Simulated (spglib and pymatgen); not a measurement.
## TiGaNi in P-62m

Space group P-62m (No. 189); a = b = 6.7612 Å, c = 3.0954 Å, α = β = 90.00°, γ = 120.00°

| atom | site | symmetry | x | y | z |
|---|---|---|---|---|---|
| Ti | 3g | m2m | 0.3921 | 0.3921 | 0.5000 |
| Ga | 3f | m2m | 0.0000 | 0.2737 | 0.0000 |
| Ni | 1b | -62m | 0.0000 | 0.0000 | 0.5000 |
| Ni | 2c | -6.. | 0.3333 | 0.6667 | 0.0000 |

List all atoms of the conventional cell.

9 atoms, in fractional coordinates:

```tsv
atom	x	y	z
Ti	0.0000	0.6079	0.5000
Ti	0.3921	0.3921	0.5000
Ti	0.6079	0.0000	0.5000
Ga	0.0000	0.2737	0.0000
Ga	0.2737	0.0000	0.0000
Ga	0.7263	0.7263	0.0000
Ni	0.0000	0.0000	0.5000
Ni	0.3333	0.6667	0.0000
Ni	0.6667	0.3333	0.0000
```

The structure is the DFT-relaxed one (GGA, GGA+U or r2SCAN) of Materials Project entry mp-30656. By spglib and pymatgen, symprec 0.01 Å.
